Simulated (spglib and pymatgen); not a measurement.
# NdNiRu in Imma

Space group Imma (No. 74); a = 5.039 Å, b = 5.291 Å, c = 7.746 Å, α = β = γ = 90.00°

| atom | site | symmetry | x | y | z |
|---|---|---|---|---|---|
| Nd | 4e | mm2 | 0.0000 | 0.2500 | 0.1213 |
| Ni | 4b | 2/m.. | 0.0000 | 0.0000 | 0.5000 |
| Ru | 4d | .2/m. | 0.2500 | 0.2500 | 0.7500 |

Problem. List all atoms of the conventional cell.

Solution. 12 atoms, in fractional coordinates:

| atom | x | y | z |
|---|---|---|---|
| Nd | 0.0000 | 0.2500 | 0.1213 |
| Nd | 0.0000 | 0.7500 | 0.8787 |
| Nd | 0.5000 | 0.2500 | 0.3787 |
| Nd | 0.5000 | 0.7500 | 0.6213 |
| Ni | 0.0000 | 0.0000 | 0.5000 |
| Ni | 0.0000 | 0.5000 | 0.5000 |
| Ni | 0.5000 | 0.0000 | 0.0000 |
| Ni | 0.5000 | 0.5000 | 0.0000 |
| Ru | 0.2500 | 0.2500 | 0.7500 |
| Ru | 0.2500 | 0.7500 | 0.2500 |
| Ru | 0.7500 | 0.2500 | 0.7500 |
| Ru | 0.7500 | 0.7500 | 0.2500 |

Coordinates from mp-1220082 of the Materials Project (computed, not measured). By spglib and pymatgen, symprec 0.01 Å.
